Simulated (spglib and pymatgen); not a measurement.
## TmTc2: one structure

Space group P6₃/mmc (No. 194); a = 5.309 Å, b = 5.309 Å, c = 8.771 Å, α = 90.00°, β = 90.00°, γ = 120.00°

```
atom  site  symmetry       x       y       z
----  ----  --------  ------  ------  ------
Tm      4f       3m.  0.3333  0.6667  0.0629
Tc      2a      -3m.  0.0000  0.0000  0.0000
Tc      6h       mm2  0.3437  0.1718  0.2500
```

**Question.** Which lines does a powder of this crystal give with Ag Kα radiation (λ = 0.560885 Å)?

**Answer.** Simulated powder pattern, Ag Kα, λ = 0.560885 Å (kinematic, ideal powder, no thermal factors, no anomalous dispersion; the 30 strongest lines at most, above 1 %, up to 2θ = 30°):

```json
[
 {"2θ (°)": "6.99", "I/Imax (%)": "1.0", "hkl": "(1 0 -1 0)"},
 {"2θ (°)": "10.14", "I/Imax (%)": "4.0", "hkl": "(1 0 -1 2)"},
 {"2θ (°)": "12.13", "I/Imax (%)": "46", "hkl": "(1 1 -2 0)"},
 {"2θ (°)": "13.05", "I/Imax (%)": "87", "hkl": "(1 0 -1 3)"},
 {"2θ (°)": "14.01", "I/Imax (%)": "13", "hkl": "(2 0 -2 0)"},
 {"2θ (°)": "14.19", "I/Imax (%)": "100", "hkl": "(1 1 -2 2)"},
 {"2θ (°)": "14.49", "I/Imax (%)": "68", "hkl": "(2 0 -2 1)"},
 {"2θ (°)": "14.70", "I/Imax (%)": "12", "hkl": "(0004)"},
 {"2θ (°)": "15.83", "I/Imax (%)": "6.1", "hkl": "(2 0 -2 2)"},
 {"2θ (°)": "16.29", "I/Imax (%)": "6.9", "hkl": "(1 0 -1 4)"},
 {"2θ (°)": "19.70", "I/Imax (%)": "7.1", "hkl": "(1 0 -1 5)"},
 {"2θ (°)": "19.99", "I/Imax (%)": "3.6", "hkl": "(2 1 -3 2)"},
 {"2θ (°)": "21.09", "I/Imax (%)": "10", "hkl": "(3 0 -3 0)"},
 {"2θ (°)": "21.64", "I/Imax (%)": "39", "hkl": "(2 1 -3 3)"},
 {"2θ (°)": "22.12", "I/Imax (%)": "4.9", "hkl": "(0006)"},
 {"2θ (°)": "22.35", "I/Imax (%)": "28", "hkl": "(3 0 -3 2)"},
 {"2θ (°)": "23.20", "I/Imax (%)": "36", "hkl": "(2 0 -2 5)"},
 {"2θ (°)": "23.23", "I/Imax (%)": "4.4", "hkl": "(1 0 -1 6)"},
 {"2θ (°)": "23.77", "I/Imax (%)": "6.9", "hkl": "(2 1 -3 4)"},
 {"2θ (°)": "24.40", "I/Imax (%)": "30", "hkl": "(2 2 -4 0)"},
 {"2θ (°)": "26.26", "I/Imax (%)": "7.4", "hkl": "(2 1 -3 5)"},
 {"2θ (°)": "26.28", "I/Imax (%)": "12", "hkl": "(2 0 -2 6)"},
 {"2θ (°)": "26.83", "I/Imax (%)": "3.3", "hkl": "(1 0 -1 7)"},
 {"2θ (°)": "27.76", "I/Imax (%)": "20", "hkl": "(3 1 -4 3)"},
 {"2θ (°)": "28.24", "I/Imax (%)": "1.7", "hkl": "(4 0 -4 0)"},
 {"2θ (°)": "28.49", "I/Imax (%)": "9.0", "hkl": "(4 0 -4 1)"},
 {"2θ (°)": "28.60", "I/Imax (%)": "9.7", "hkl": "(2 2 -4 4)"},
 {"2θ (°)": "29.04", "I/Imax (%)": "2.9", "hkl": "(2 1 -3 6)"},
 {"2θ (°)": "29.48", "I/Imax (%)": "2.2", "hkl": "(3 1 -4 4)"},
 {"2θ (°)": "29.53", "I/Imax (%)": "1.2", "hkl": "(2 0 -2 7)"}
]
```

Coordinates from mp-1102890 of the Materials Project (computed, not measured). (spglib and pymatgen; tolerance 0.01 Å.)
